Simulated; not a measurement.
A model phase of MnSi is cubic.

Simulated powder pattern, Cu Kα, λ = 1.54184 Å (kinematic, ideal powder, no thermal factors, no anomalous dispersion; the 18 strongest lines at most, above 1 %, up to 2θ = 90°):

| 2θ (°) | I/Imax (%) |
|---|---|
| 32.55 | 21 |
| 37.76 | 100 |
| 54.47 | 64 |
| 64.91 | 6.7 |
| 68.18 | 21 |
| 80.66 | 9.4 |
| 89.70 | 2.2 |

Question: What lattice and cell parameters give these lines?

Answer: With 1/d² = (h² + k² + l²)/a², the values of sin²θ stand in the ratios 3 : 4 : 8 : 11 : 12 : 16 : 19. Centring F, a = b = c = 4.7647 Å, α = β = γ = 90.00°. Lines: 32.55° (111), 37.76° (200), 54.47° (220), 64.91° (311), 68.18° (222), 80.66° (400), 89.70° (331). The structure behind the pattern has space group Fm-3m (No. 225); the lines alone need not fix it.

Relaxed structure: PBEsol, magnetic, in a state not proven the lowest, no dispersion term. These elements were put into this structure type; it need not be a real phase. Analysis: spglib and pymatgen, 0.01 Å.
